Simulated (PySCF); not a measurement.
BeH4OSeSi, SMILES [SeH][Be][O][SiH3]. Atoms are numbered in the order given.

```xyz
8

Be    -0.0374    -0.0398    -0.0807
Se     0.5734     0.8702     1.6304
H      1.8152     0.0776     1.6231
O     -0.4818    -0.6594    -1.2699
Si    -0.9907    -1.3859    -2.6644
H     -2.4411    -1.7232    -2.5593
H     -0.2119    -2.6391    -2.8924
H     -0.7851    -0.4655    -3.8217
```
Charge 0, spin multiplicity 1.

Geometry optimised at PBE0-D3(BJ)/def2-SVP. The structure was generated by enumeration; whether it is a known compound was not checked. One conformer was computed; it need not be the lowest.

Two levels are set side by side: PBE/pcSseg-1 (PySCF) and PBE0/pcSseg-1 (PySCF). GIAO shifts against H2O (¹⁷O), Me2Se (⁷⁷Se), TMS (²⁹Si), TMS (¹H) at the same level; non-relativistic, no solvent, atoms listed together averaged. Differences are taken from unrounded values.

| quantity | PBE |
|---|---|
| δ(⁷⁷Se) of Se2 (ppm) | -719.7 |
| δ(¹H) of H3 (ppm) | -0.23 |
| δ(¹⁷O) of O4 (ppm) | 61.5 |
| δ(²⁹Si) of Si5 (ppm) | -39.5 |
| δ(¹H) of H6, H7, H8 (ppm) | 5.61 |

Question: These are the PBE values. What does PBE0 give? (Estimate from the structure and the level; the computed values follow.)

Answer: 
```csv
quantity,PBE0,PBE minus PBE0
δ(⁷⁷Se) of Se2 (ppm),-654.3,-65.4
δ(¹H) of H3 (ppm),0.03,-0.26
δ(¹⁷O) of O4 (ppm),51.7,9.8
δ(²⁹Si) of Si5 (ppm),-37.9,-1.5
"δ(¹H) of H6, H7, H8 (ppm)",5.40,0.22
```

Rough cost on one machine, each run with all the roots and properties that it gave: PBE0 against PBE within a factor of 2.
